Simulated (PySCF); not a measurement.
Gas-phase reaction: 2 N₂H₂ + C₄H₂ = 2 CH₂NH + 2 CN

Method: PySCF energies (xtb for GFN2) plus ideal-gas RRHO corrections (1 bar). † marks an energy on the PBE0/def2-TZVP geometry and frequencies; other levels use their own. Open shells (unrestricted): CN (multiplicity 2); the rest are closed-shell singlets. GFN2 has no spin-polarisation term. B3LYP is the form with VWN-RPA correlation. CH₂NH: computed as isolated molecules; such fragments, hydroxides, amides, oligomers or adducts are transient or little studied in the gas. The harmonic model lacks anharmonicity and excited electronic states, which grow with temperature; levels with a mode under 35 cm⁻¹ are left out.

```tsv
level	ΔE electronic, kJ	ΔH°(298 K), kJ	ΔS°(298 K), J/K	ΔG°(2000 K), kJ
B3LYP/def2-TZVP†	227	218	176	-112
BLYP/def2-TZVP†	204	195	176	-134
GFN2-xTB	206	203	167	-103
M06-2X/def2-TZVP†	238	229	176	-101
PBE/def2-SVP	244	236	176	-91
PBE/def2-TZVP†	237	228	176	-101
PBE0/def2-QZVP†	249	240	176	-90
PBE0/def2-SVP†	255	246	176	-84
r2SCAN/def2-TZVP†	213	204	176	-125
LDA/def2-TZVP†	325	316	176	-13
ωB97X-V/def2-TZVP†	247	238	176	-92
```
ΔH° is lowest at BLYP/def2-TZVP† and highest at LDA/def2-TZVP†. No reference value is set beside these.
